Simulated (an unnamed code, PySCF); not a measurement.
System: C4H11N (charge 0, singlet). SMILES: CC(CN)C
Geometry: optimised at B3LYP-D3(BJ)/def2-TZVP (unnamed code).

HF/3-21G beside other levels, property by property. Set-up: non-relativistic; atomisation electronic, to ground-state atoms; open shells spin-unrestricted; 6-31G* and kin with 6d, 5d where marked; valence correlation only; dispersion terms only where a functional's name holds one; no spin-orbit coupling. Basis-set limits of correlation are two-point, X^-3; Hartree-Fock from the larger set. The bracket is a focal-point correction in the basis named. Ab initio and DFT rows: single points at B3LYP-D3(BJ) geometries (unnamed code), with unscaled harmonic terms from B3LYP/6-31G* (unnamed code) at its own minima, enthalpies of formation by atomisation with measured atoms.

Measured values: CRC Handbook, as tabulated in the package chemicals; they hold spin-orbit and core effects, anharmonicity and other conformers. For CC(C)CN (enthalpy of formation at 298 K) the tabulated value and CCSD(T)/CBS(cc-pVTZ,cc-pVQZ) (unnamed code) part by 3.6 kcal/mol: another conformer or state, missing terms or a fault of the table's entry are possible. Coupled cluster (unnamed code) is a level with limits of its own, used here on species with T1 under 0.025 (0.045 for open shells) and stable references: (a) RI-MP2/CBS(cc-pVTZ,cc-pVQZ)+[CCSD(T)-MP2]/cc-pVTZ; (b) CCSD(T)/CBS(cc-pVTZ,cc-pVQZ).

```
property                                                                       HF/3-21G (unnamed code)  B3LYP/STO-3G (unnamed code)  M06-2X/6-31G* (5d) (PySCF)  B3LYP/def2-TZVPD (unnamed code)             to compare with
-----------------------------------------------------------------------------  -----------------  ---------------------  --------------------------  -------------------------  --------------------------
C-C bond dissociation enthalpy at 298 K, to C[CH]C + [CH2]N (CH4N) (kcal/mol)               55.4                   94.0                        84.8                       67.8    81.9 coupled cluster (a)
atomisation energy (kcal/mol)                                                             1039.1                 1718.1                      1466.2                     1458.9  1466.3 coupled cluster (b)
C-H bond dissociation enthalpy at 298 K, to C[C](C)CN + H atom (kcal/mol)                   74.3                  121.2                        96.5                       92.0    97.3 coupled cluster (b)
H-N bond dissociation enthalpy at 298 K, to CC(C)C[NH] + H atom (kcal/mol)                  69.3                  108.6                        96.5                       94.8    99.3 coupled cluster (b)
enthalpy of formation at 298 K (kcal/mol)                                                  407.2                 -271.7                       -19.9                      -12.6              -23.6 measured
C-H bond dissociation enthalpy at 298 K, to CC(C)[CH]N + H atom (kcal/mol)                  69.6                  114.8                        92.8                       87.9    92.8 coupled cluster (b)
```

As the rows show:
- C-C bond dissociation enthalpy at 298 K, to C[CH]C + [CH2]N (CH4N): HF/3-21G lies 26.5 kcal/mol below coupled cluster.
- atomisation energy: HF/3-21G lies 427.2 kcal/mol below coupled cluster.
- C-H bond dissociation enthalpy at 298 K, to C[C](C)CN + H atom: HF/3-21G lies 23.0 kcal/mol below coupled cluster.
- H-N bond dissociation enthalpy at 298 K, to CC(C)C[NH] + H atom: HF/3-21G lies 30.0 kcal/mol below coupled cluster.
- enthalpy of formation at 298 K: HF/3-21G lies 430.8 kcal/mol above the measured value.
- C-H bond dissociation enthalpy at 298 K, to CC(C)[CH]N + H atom: HF/3-21G lies 23.2 kcal/mol below coupled cluster.

The properties are those with a value to compare with, at most eight drawn at random. No case is left out for the size of its miss. Left out are saddle points of the reference geometry, anions that the best level run finds unbound, excited spin states, species near biochemistry, 298 K rows of species without real B3LYP wavenumbers, cases with under five habitual levels, runs that failed or that the program found above a lower state of the same kind, table entries that another table contradicts, and a share of species set aside by lot.
